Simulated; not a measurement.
# GaAs/InP: band offsets and transmission through a thin layer, part 3 of 5

Aim: the band alignment of GaAs/InP and what a thin layer of the second crystal passes. The lead is GaAs zinc blende(001) and the layer set into it InP zinc blende(001), on a common net of side 4.066 Å (+0.0 % and -3.5 % against typed lattice constants near PBE's). Layer spacings come from each crystal relaxed along the normal on that net, and the joins take bond lengths estimated from both crystals. The first steps treat the bulk crystals alone.

PBE DFT, plane waves, PAW files (the session's first sound run).

So far. Step 5 (The bulk crystal and its band edges, strain -0.0352 …): The searched edges give 0.492 eV, as on the mesh. Step 6 (T(E) of the stack, stack GaAs 12 / InP 2, barrier …): At the listed wavevectors the lead's channels close after -0.13 eV and open again at +0.07 eV (grid energies). At +0.27 eV, 0.2 eV over the upper of these grid energies, the mean transmission is 0.98, and at -0.33 eV it is 2.2. In the worse lead the potential repeats within 3.2 meV, which the program lets pass.

## 7. Transmission through the layer, stack GaAs 12 / InP 4, barrier thickness 6.37 Å

Level of this step: PBE DFT, plane waves, PAW files; ballistic transmission by layer matching, the first crystal as both leads.

System of this step: GaAs (12) / InP (4). The cell holds 16 atoms: 6 As, 6 Ga, 2 P and 2 In. Cell: a = 4.066 Å, b = 4.066 Å, c = 23.334 Å, α = 90.0°, β = 90.0°, γ = 90.0°. Regions: 0: GaAs, 12 atoms (6 As and 6 Ga); 1: InP, 4 atoms (2 P and 2 In). The structure's axis is c.

A thicker layer on the same net, with the same lead.

input.yaml reads:

```yaml
crystal:
  lattice:
    - [4.066, 0.0, 0.0]
    - [0.0, 4.066, 0.0]
    - [0.0, 0.0, 23.3343372467]
  atoms:
    - { symbol: As, position: [0.5, 0.0, 0.0] }
    - { symbol: Ga, position: [0.5, 0.5, 0.0614113173] }
    - { symbol: As, position: [0.0, 0.5, 0.1228226347] }
    - { symbol: Ga, position: [0.0, 0.0, 0.184233952] }
    - { symbol: As, position: [0.5, 0.0, 0.2456452694] }
    - { symbol: Ga, position: [0.5, 0.5, 0.3070565867] }
    - { symbol: As, position: [0.0, 0.5, 0.3684679041] }
    - { symbol: Ga, position: [0.0, 0.0, 0.4298792214] }
    - { symbol: As, position: [0.5, 0.0, 0.4912905387] }
    - { symbol: Ga, position: [0.5, 0.5, 0.5527018561] }
    - { symbol: As, position: [0.0, 0.5, 0.6141131734] }
    - { symbol: Ga, position: [0.0, 0.0, 0.6755244908] }
    - { symbol: P, position: [0.5, 0.0, 0.7268587776] }
    - { symbol: In, position: [0.5, 0.5, 0.7929685398] }
    - { symbol: P, position: [0.0, 0.5, 0.8590783019] }
    - { symbol: In, position: [0.0, 0.0, 0.9251880641] }
kpoints:
  mp_grid: { grid: [6, 6, 1] }
scf:
  occupations: { method: fermi_dirac, width: 0.02585 }
  max_iter: 120
hamiltonian:
  xc: pbe
output:
  eigenvalues: true
  transmission:
    leads: [[5, 7]]
    kpoints: [[0.0, 0.0]]
    e_range: [-1.58, 2.12]
    de: 0.05
  write_potential: true
  write_density: true
  volumetric_format: npy
  elf: true
```

Run with:

```console
$ dft run input.yaml --threads 4 --pin off --max-ram 10240MiB --backend cpu --events-out ev --progress --plain --runs-dir out
```

Numbers of over 12 decimals in the logs are rounded to 6 here.

Log:

```text
[...]
Crystal: 16 atoms, lattice volume = 385.772 Å³
Basis set: ecut = 420 eV, 7581 PW (Γ)
Bands: 123, of which v1, the nominal top of the filled ones, is band 102 counted from 1 (101 counted from 0)
Symmetry: 4 space group operations
[...]
k-points: 16 of 36
[...]
SCF iter   1: F=—  HF=-64546.977410 eV  |F-HF|=—  |Δ(HF+E_count)|=         —  Δρ=1.70e-3  dr2=3.44e-2  ethr=1.77e-3  ⟨swp⟩=6.2  Hψ=7273  notcnv=0  defer=59
[...]
SCF iter   8: F=-64546.959307 eV  HF=-64546.959307 eV  |F-HF|=1.97e-8  |Δ(HF+E_count)|=   3.64e-8  Δρ=1.69e-6  dr2=3.44e-8  ethr=4.90e-11  ⟨swp⟩=9.9  Hψ=7548  notcnv=0
SCF 1 converged in 8 iterations: F = -64546.959307 eV  dr2 = 3.44e-8
[...]
transmission: 4 of 34 steps passed
transmission: 12 of 34 steps passed
[...]
transmission: 34 of 34 steps passed
SCF converged after 8 iterations
Free energy (F): -64546.959307 eV
[...]
Internal energy: -64546.957815 eV  (E = F + TS)
E sigma→0 (E₀):  -64546.958561 eV
Entropy (-TS):   -0.001492 eV (-0.093 meV/atom)
Fermi energy:    7.602501 eV
[...]
--- Band table (eV; the first three rows and the last of 16) ---
  k-point 0: bands = [... 98 lower, 7.0513, 7.2957, 7.4400, 7.5563, 7.6427, 8.7119, 8.9957, 9.0868, ... 17 higher]
  k-point 1: bands = [... 98 lower, 6.9045, 6.9749, 7.0418, 7.4932, 8.7506, 8.9984, 9.0904, 9.2530, ... 17 higher]
  k-point 2: bands = [... 98 lower, 6.3916, 6.6103, 6.8538, 7.3211, 8.6367, 8.7956, 8.9649, 9.0873, ... 17 higher]
  k-point 15: bands = [... 98 lower, 4.9147, 4.9307, 4.9524, 4.9666, 8.9207, 8.9351, 9.1549, 9.1608, ... 17 higher]
--- Transmission ---
  basis      : 145 plane waves across, 34 finite elements along
  points     : 1, as listed
[...]
channels       : 0.000000e0 a spin
[...]
slowest decay  : 0.0048 /Å at (0.0000, 0.0000)
  junction   : crystal 0 to crystal 0, 7.88 to 28.35 Å
    transmission   : 0.000000e0 a spin
[...]
```

Elapsed: 39 s, on 4 threads of Arm Neoverse V1, shared host; peak memory 1.5 GiB; 2.5 min of CPU time.

Numbers from this step:

```
free energy                      : -64546.9593 eV
Fermi energy                     : 7.603 eV
potential step in the lower lead : 3.1 meV
```

One spin. Transmission, mean over the listed wavevectors against energy, zero at the Fermi level:

```
energy (eV)  transmission, mean over the listed wavevectors
      -1.58                                            2.86
      -1.48                                            2.59
      -1.38                                            2.34
      -1.28                                            2.15
      -1.18                                            2.02
      -1.08                                            1.92
      -0.98                                            1.85
      -0.88                                            1.80
      -0.78                                            1.76
      -0.68                                            1.73
      -0.58                                            1.70
      -0.48                                            1.68
      -0.38                                            1.66
      -0.28                                            1.61
      -0.18                                            1.43
      -0.08                                               0
       0.02                                               0
       0.07                                           0.969
       0.12                                           0.955
       0.22                                           0.938
       0.32                                           0.928
       0.42                                           0.919
       0.52                                           0.910
       0.62                                           0.899
       0.72                                           0.883
       0.82                                           0.854
       0.92                                           0.791
       1.02                                           0.597
       1.12                                          0.0124
       1.22                                           0.676
       1.32                                           0.898
       1.37                                           0.986
       1.42                                           0.970
       1.52                                           0.784
       1.62                                            1.17
       1.72                                            1.19
       1.82                                            1.20
       1.92                                            1.21
       2.02                                            1.20
       2.12                                            1.16
```

Valence density in the ca plane at fractional y = 0.000, with atoms of As and Ga and P and In within 0.2 Å of it. It is the smooth field of the valence electrons, not physical close to the nuclei.

Values in e/Å³, 6 rows by 16 columns, each cell a mean:
```
 0  0  5  3  0  0  0  0  7  1  0  0  0  1  5  0
 0  0  0  0  1  0  0  0  0  1  0  0  0  0  0  1
 0  0  0  2 12  0  0  0  0  0  0  0  0  0  0  5
 0  0  0  1  7  0  0  0  0  1  0  0  0  0  0  3
 0  0  0  1  0  0  0  0  1  0  0  0  0  0  1  0
 0  0 10  6  0  0  0  0 15  1  0  0  0  1  7  1
```
Columns run along c (16.0 Å, from fractional 0.31 to 1.00 of the cell), rows up along a (4.1 Å). Atoms in or near the plane, at fractional coordinates: Ga at (0.43, 0.00), As at (0.49, 0.50), Ga at (0.68, 0.00), P at (0.73, 0.50), In at (0.93, 0.00).

Electrostatic potential energy in the ca plane at fractional y = 0.000, with atoms of As and Ga and P and In within 0.2 Å of it. With pseudopotentials it is smooth inside the atoms' cores, unlike the true potential.

Ten even steps from '0' (-34 eV) to '9' (11 eV), each cell a mean:
```
99999744446999999999854444799999999973000379
99999854458999999999975446899999999986212589
99999987787778999999998777778999999998767887
99999999875665899999999984225899999999988866
99999999966996699999999960001799999999999769
99999999867997699999999960001799999999999769
99999999976885799999999972003899999999999857
99999998886557899999998887557999999998888876
99999875578889999999986567889999999987434788
99999744447999999999864445899999999984000489
99999644446999999999854444799999999972000279
```
Columns run along c (16.0 Å, from fractional 0.31 to 1.00 of the cell; values clipped at the 3rd and 97th percentile), rows up along a (4.1 Å). Atoms in or near the plane, at fractional coordinates: Ga at (0.43, 0.00), As at (0.49, 0.50), Ga at (0.68, 0.00), P at (0.73, 0.50), In at (0.93, 0.00).

ELF in the ca plane at fractional y = 0.000, with atoms of As and Ga and P and In within 0.2 Å of it. It is the smooth field of the valence electrons, not physical close to the nuclei.

Ten even steps from '0' (0.01) to '9' (0.75), each cell a mean:
```
21000001332001343100000233100234310000023310
75310001233223687521000123322468642000012332
88641000123347998763100012335899875200001234
77763000012479976776200001248997777520000137
35874100001478633687410000148863368730000038
24774100001478622587410000148852268730000038
46873100001489854786300000258975578620000137
88752000012469998774100012347998876410001235
87520000233335898641000023333589763100012333
53100001232112465210000133211246421000023321
10000001331011332000000233111133200000023212
```
Columns run along c (16.0 Å, from fractional 0.00 to 0.69 of the cell), rows up along a (4.1 Å). Atoms in or near the plane, at fractional coordinates: As at (0.00, 0.50), Ga at (0.18, 0.00), As at (0.25, 0.50), Ga at (0.43, 0.00), As at (0.49, 0.50), Ga at (0.68, 0.00).

At the listed wavevectors the lead's channels close after -0.13 eV and open again at +0.07 eV (grid energies). At +0.27 eV, 0.2 eV over the upper of these grid energies, the mean transmission is 0.93, and at -0.33 eV it is 1.6. In the worse lead the potential repeats within 3.1 meV, which the program lets pass.

## 8. T(E) of the stack, stack GaAs 12 / InP 6, barrier thickness 9.46 Å

System of this step: GaAs (12) / InP (6). The cell holds 18 atoms: 6 As, 6 Ga, 3 P and 3 In. Its edges and angles: a = 4.066 Å, b = 4.066 Å, c = 26.576 Å, α = 85.6°, β = 85.6°, γ = 90.0°. Regions: 0: GaAs, 12 atoms (6 As and 6 Ga); 1: InP, 6 atoms (3 P and 3 In). The structure's axis is c.

A thicker layer on the same net, with the same lead.

input.yaml reads:

```yaml
crystal:
  lattice:
    - [4.066, 0.0, 0.0]
    - [0.0, 4.066, 0.0]
    - [2.033, 2.033, 26.4195922181]
  atoms:
    - { symbol: As, position: [0.5, 0.0, 0.0] }
    - { symbol: Ga, position: [0.4728801191, 0.4728801191, 0.0542397618] }
    - { symbol: As, position: [-0.0542397618, 0.4457602382, 0.1084795237] }
    - { symbol: Ga, position: [-0.0813596428, -0.0813596428, 0.1627192855] }
    - { symbol: As, position: [0.3915204763, -0.1084795237, 0.2169590473] }
    - { symbol: Ga, position: [0.3644005954, 0.3644005954, 0.2711988092] }
    - { symbol: As, position: [-0.1627192855, 0.3372807145, 0.325438571] }
    - { symbol: Ga, position: [-0.1898391664, -0.1898391664, 0.3796783328] }
    - { symbol: As, position: [0.2830409527, -0.2169590473, 0.4339180947] }
    - { symbol: Ga, position: [0.2559210717, 0.2559210717, 0.4881578565] }
    - { symbol: As, position: [-0.2711988092, 0.2288011908, 0.5423976183] }
    - { symbol: Ga, position: [-0.2983186901, -0.2983186901, 0.5966373802] }
    - { symbol: P, position: [0.1790115512, -0.3209884488, 0.6419768976] }
    - { symbol: In, position: [0.1498167879, 0.1498167879, 0.7003664243] }
    - { symbol: P, position: [-0.3793779755, 0.1206220245, 0.758755951] }
    - { symbol: In, position: [-0.4085727389, -0.4085727389, 0.8171454777] }
    - { symbol: P, position: [0.0622324978, -0.4377675022, 0.8755350044] }
    - { symbol: In, position: [0.0330377344, 0.0330377344, 0.9339245311] }
kpoints:
  mp_grid: { grid: [6, 6, 1] }
scf:
  occupations: { method: fermi_dirac, width: 0.02585 }
  max_iter: 120
hamiltonian:
  xc: pbe
output:
  eigenvalues: true
  transmission:
    leads: [[5, 7]]
    kpoints: [[0.0, 0.0]]
    e_range: [-1.58, 2.12]
    de: 0.05
  write_potential: true
  write_density: true
  volumetric_format: npy
```

Log:

```text
[...]
Crystal: 18 atoms, lattice volume = 436.778 Å³
Basis set: ecut = 420 eV, 8605 PW (Γ)
Bands: 134, of which v1, the nominal top of the filled ones, is band 111 counted from 1 (110 counted from 0)
Symmetry: 1 space group operations
k-points: 20 of 36 (time reversal used)
[...]
k-point 19: bands = [... 107 lower, 4.8342, 4.8436, 4.9049, 4.9207, 8.8027, 9.0978, 9.1151, 9.1618, ... 19 higher]
--- Transmission ---
  basis      : 145 plane waves across, 37 finite elements along
  points     : 1, as listed
[...]
channels       : 0.000000e0 a spin
[...]
slowest decay  : 0.0022 /Å at (0.0000, 0.0000)
  junction   : crystal 0 to crystal 0, 7.88 to 31.44 Å
    transmission   : 0.000000e0 a spin
[...]
[key lines of the parts left out:]
SCF converged after 8 iterations
Free energy (F): -70900.928129 eV
Fermi energy:    7.573580 eV
```

It took 60 s on 4 threads; peak memory 1.9 GiB; 3.9 min of CPU time.

One spin. Transmission, mean over the listed wavevectors against energy, zero at the Fermi level:

```
energy (eV)  transmission, mean over the listed wavevectors
      -1.58                                            1.77
      -1.38                                            2.07
      -1.23                                            2.54
      -1.13                                            2.85
      -1.03                                            2.70
      -0.88                                            2.10
      -0.68                                            1.63
      -0.53                                            1.42
      -0.33                                            1.22
      -0.18                                           0.895
       0.02                                               0
       0.07                                           0.914
       0.17                                           0.875
       0.37                                           0.843
       0.52                                           0.830
       0.72                                           0.804
       0.87                                           0.750
       1.07                                           0.288
       1.22                                           0.804
       1.42                                           0.990
       1.57                                            1.06
       1.77                                            1.18
       1.82                                            1.18
       1.92                                            1.13
       2.12                                           0.842
```

At the listed wavevectors the lead's channels close after -0.18 eV and open again at +0.07 eV (grid energies). At +0.27 eV, 0.2 eV over the upper of these grid energies, the mean transmission is 0.86, and at -0.38 eV it is 1.3. In the worse lead the potential repeats within 3 meV, which the program lets pass.

## 9. Transmission through the layer, stack GaAs 12 / InP 8, barrier thickness 12.54 Å

System of this step: GaAs (12) / InP (8). The cell holds 20 atoms: 6 As, 6 Ga, 4 P and 4 In. Its edges and angles: a = 4.066 Å, b = 4.066 Å, c = 29.505 Å, α = 90.0°, β = 90.0°, γ = 90.0°. Regions: 0: GaAs, 12 atoms (6 As and 6 Ga); 1: InP, 8 atoms (4 P and 4 In). The structure's axis is c.

A thicker layer on the same net, with the same lead.

input.yaml, the sections that differ from step 8:

```yaml
crystal:
  lattice:
    - [4.066, 0.0, 0.0]
    - [0.0, 4.066, 0.0]
    - [0.0, 0.0, 29.5048471894]
  atoms:
    - { symbol: As, position: [0.5, 0.0, 0.0] }
    - { symbol: Ga, position: [0.5, 0.5, 0.0485680329] }
    - { symbol: As, position: [0.0, 0.5, 0.0971360658] }
    - { symbol: Ga, position: [0.0, 0.0, 0.1457040988] }
    - { symbol: As, position: [0.5, 0.0, 0.1942721317] }
    - { symbol: Ga, position: [0.5, 0.5, 0.2428401646] }
    - { symbol: As, position: [0.0, 0.5, 0.2914081975] }
    - { symbol: Ga, position: [0.0, 0.0, 0.3399762305] }
    - { symbol: As, position: [0.5, 0.0, 0.3885442634] }
    - { symbol: Ga, position: [0.5, 0.5, 0.4371122963] }
    - { symbol: As, position: [0.0, 0.5, 0.4856803292] }
    - { symbol: Ga, position: [0.0, 0.0, 0.5342483621] }
    - { symbol: P, position: [0.5, 0.0, 0.574846829] }
    - { symbol: In, position: [0.5, 0.5, 0.6271306953] }
    - { symbol: P, position: [0.0, 0.5, 0.6794145616] }
    - { symbol: In, position: [0.0, 0.0, 0.7316984279] }
    - { symbol: P, position: [0.5, 0.0, 0.7839822942] }
    - { symbol: In, position: [0.5, 0.5, 0.8362661605] }
    - { symbol: P, position: [0.0, 0.5, 0.8885500268] }
    - { symbol: In, position: [0.0, 0.0, 0.9408338931] }
# kpoints, scf, hamiltonian, output: as in step 8
```

Log:

```text
[...]
Crystal: 20 atoms, lattice volume = 487.785 Å³
Basis set: ecut = 420 eV, 9579 PW (Γ)
Bands: 144, of which v1, the nominal top of the filled ones, is band 120 counted from 1 (119 counted from 0)
Symmetry: 4 space group operations
[...]
k-points: 16 of 36
[...]
k-point 2: bands = [... 116 lower, 6.5026, 6.6669, 6.7923, 7.2635, 8.5003, 8.6142, 8.8396, 9.0031, ... 20 higher]
  k-point 15: bands = [... 116 lower, 4.8324, 4.8500, 4.8698, 4.8914, 8.8077, 8.8232, 9.0922, 9.1017, ... 20 higher]
--- Transmission ---
  basis      : 145 plane waves across, 43 finite elements along
  points     : 1, as listed
[...]
channels       : 1.000000e0 a spin
[...]
junction   : crystal 0 to crystal 0, 7.88 to 34.52 Å
    transmission   : 7.884020e-1 a spin
[...]
[key lines of the parts left out:]
SCF converged after 8 iterations
Free energy (F): -77254.895797 eV
Fermi energy:    7.549430 eV
```

The job ended after 56 s (4 threads; peak memory 2 GiB; 3.7 min of CPU time).

At the listed wavevectors the lead's channels close after -0.18 eV and open again at +0.02 eV (grid energies). At +0.22 eV, 0.2 eV over the upper of these grid energies, the mean transmission is 0.78, and at -0.38 eV it is 0.99. In the worse lead the potential repeats within 2.4 meV, which the program lets pass.

(Part 3 of 5 ends here.)

[Logs are printed without paths, hosts, clocks, repeated set-up lines and the standing remarks that a program may print on its own settings, such as how far it seeks lower states.]

[Hosts, paths, dates, database ids (printed as entryN), source tags and the programs' standing remarks are cut or masked in the printed files.]
